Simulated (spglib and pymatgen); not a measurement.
# Dy4MgRh structure problem

Space group F-43m (No. 216); a = b = c = 13.668 Å, α = β = γ = 90.00°

| atom | site | symmetry | x | y | z |
|---|---|---|---|---|---|
| Dy | 24f | 2.mm | 0.0000 | 0.0000 | 0.1857 |
| Dy | 16e | .3m | 0.5964 | 0.5964 | 0.5964 |
| Dy | 24g | 2.mm | 0.0626 | 0.2500 | 0.2500 |
| Mg | 16e | .3m | 0.8292 | 0.8292 | 0.8292 |
| Rh | 16e | .3m | 0.3918 | 0.3918 | 0.3918 |

Compute the powder pattern for Cu Kα radiation (λ = 1.54184 Å).

Simulated powder pattern, Cu Kα, λ = 1.54184 Å (kinematic, ideal powder, no thermal factors, no anomalous dispersion; the 30 strongest lines at most, above 1 %, up to 2θ = 90°):

```tsv
2θ (°)	I/Imax (%)	hkl
11.21	22	(111)
12.95	7.4	(200)
21.56	3.2	(311)
26.08	2.7	(400)
28.47	45	(331)
29.22	3.7	(420)
32.08	56	(422)
34.09	100	(511)+(333)
37.21	32	(440)
38.99	5.4	(531)
39.56	5.0	(600)+(442)
41.80	3.3	(620)
43.42	5.1	(533)
46.01	3.0	(444)
47.51	11	(551)+(711)
48.00	6.4	(640)
51.35	10	(553)+(731)
54.99	15	(733)
55.44	3.3	(644)+(820)
57.19	53	(660)+(822)
58.48	15	(555)+(751)
65.10	3.8	(931)
68.28	12	(933)+(755)
70.23	9.3	(10 2 0)+(862)
71.39	11	(951)+(773)
74.82	3.7	(10 4 0)+(864)
83.37	8.7	(973)+(11 3 3)
85.20	10	(884)+(12 0 0)
86.29	17	(11 5 1)+(777)
88.12	16	(10 6 4)+(12 2 2)
```

Coordinates from mp-571208 of the Materials Project (computed, not measured). Analysis: spglib and pymatgen, 0.01 Å.
